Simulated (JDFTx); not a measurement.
BaHg(100) slab cut from bulk BaHg (space group Pm-3m, indices of the conventional cell, lattice of the Materials Project entry mp-2197, not re-optimised): 3 atoms in 3 planes, a 1x1 cell of 17.46 Å² (|a| = 4.179, |b| = 4.179 Å), 3.9 Å between the outermost planes, Hg outermost, slab composition BaHg2, cell height 20.2 Å, 6×6×1 k mesh, Fermi smearing 0.01 Ha, no spin polarisation. Whether this polymorph is the ambient one wasn't checked.

Profiles through the double layer of this slab, charged, in CANDLE, water, 0.5 M KF; PBE, GBRV ultrasoft potentials, plane waves to 20/100 Ha, JDFTx (a modified build). z is the height above the outermost atoms, φ the plane-averaged electrostatic potential energy of an electron (zero in the bulk liquid), ρ_b the bound charge of solvent and ions, s the cavity shape function (0 in the solid, 1 in the liquid).

```
z (Å)  n (e/Å³)     s  φ (eV)  ρ_b (10⁻³ e/Å³)
-----  --------  ----  ------  ---------------
0.96     0.0927  0.00  -1.229            -0.73
1.41     0.0239  0.01  -0.603            -2.54
1.86     0.0065  0.05  -0.143            -3.54
2.31     0.0019  0.21  -0.045            -0.32
2.75     0.0006  0.48  -0.032             0.39
3.20     0.0002  0.75  -0.027             0.15
3.65     0.0001  0.94  -0.024             0.05
4.10     0.0000  1.00  -0.021             0.02
4.55     0.0000  1.00  -0.019             0.00
5.00     0.0000  1.00  -0.017             0.00
5.45     0.0000  1.00  -0.016             0.00
5.90     0.0000  1.00  -0.014             0.00
6.35     0.0000  1.00  -0.013             0.00
6.79     0.0000  1.00  -0.012             0.00
7.24     0.0000  1.00  -0.010             0.00
7.69     0.0000  1.00  -0.009             0.00
```

Question: Is the electrode positively or negatively charged, and roughly by how much?

Answer: Positively: σ = 4.8 μC/cm² per face. The liquid's bound charge is of the opposite sign overall, and far from the surface φ decays with the screening length (4.3 Å).
